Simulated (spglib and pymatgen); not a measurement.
```cif
data_O56Pr16Zr16
_chemical_formula_sum 'Pr16 Zr16 O56'
_space_group_name_H-M_alt 'Fd-3m :1'
_space_group_IT_number 227
_space_group_name_Hall 'F 4d 2 3 -1d'
_cell_length_a 10.75377
_cell_length_b 10.75377
_cell_length_c 10.75377
_cell_angle_alpha 90.000
_cell_angle_beta 90.000
_cell_angle_gamma 90.000
loop_
_atom_site_label
_atom_site_type_symbol
_atom_site_symmetry_multiplicity
_atom_site_Wyckoff_symbol
_atom_site_fract_x
_atom_site_fract_y
_atom_site_fract_z
_atom_site_occupancy
Pr1 Pr 16 c 0.12500 0.12500 0.12500 1
Zr1 Zr 16 d 0.62500 0.62500 0.62500 1
O1 O 48 f 0.00000 0.00000 0.29164 1
O2 O 8 a 0.00000 0.00000 0.00000 1
```

Treat the ions as point charges Pr +3, Zr +4, O -2: what are the Madelung potentials and the lattice sum per formula unit?

Ewald energy -414.20 eV per Pr2Zr2O7 (-39964 kJ/mol). Potentials: Pr (16c) -29.79 V, Zr (16d) -41.99 V, O (48f) 22.59 V, O (8a) 21.32 V (zero of potential: the cell average). This is the point-charge term alone, without repulsion, polarisation or covalency.

The structure is the DFT-relaxed one (GGA, GGA+U or r2SCAN) of Materials Project entry mp-559426. By spglib and pymatgen, symprec 0.01 Å.
